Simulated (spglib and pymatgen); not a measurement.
Simulated powder pattern, Cu Kα, λ = 1.54184 Å (kinematic, ideal powder, no thermal factors, no anomalous dispersion; the 14 strongest lines at most, above 1 %, up to 2θ = 90°):

```tsv
2θ (°)	I/Imax (%)
15.46	3.8
23.74	6.6
26.94	3.5
31.20	25
36.21	100
36.27	22
45.70	3.2
48.58	15
55.53	20
65.08	3.1
65.21	18
68.10	16
68.15	22
76.85	3.9
```

Q: Which structure gives this pattern?
A. Y5Ge3, P6₃/mcm (No. 193), a = b = 8.4932 Å, c = 6.4454 Å, α = β = 90.00°, γ = 120.00°
B. YHg2, P6/mmm (No. 191), a = b = 4.8816 Å, c = 3.4919 Å, α = β = 90.00°, γ = 120.00°
C. YN, Fm-3m (No. 225), a = b = c = 4.8967 Å, α = β = γ = 90.00°
D. YHg3, P6₃/mmc (No. 194), a = b = 6.6199 Å, c = 4.9533 Å, α = β = 90.00°, γ = 120.00°

A: D, YHg3, P6₃/mmc (No. 194), a = b = 6.6199 Å, c = 4.9533 Å, α = β = 90.00°, γ = 120.00°

Other candidates: YN, DFT-relaxed, Materials Project mp-2114; YHg2, DFT-relaxed, Materials Project mp-30725; Y5Ge3, DFT-relaxed, Materials Project mp-17751.

Structure: Materials Project mp-30726, relaxed with DFT. (spglib and pymatgen; tolerance 0.01 Å.)
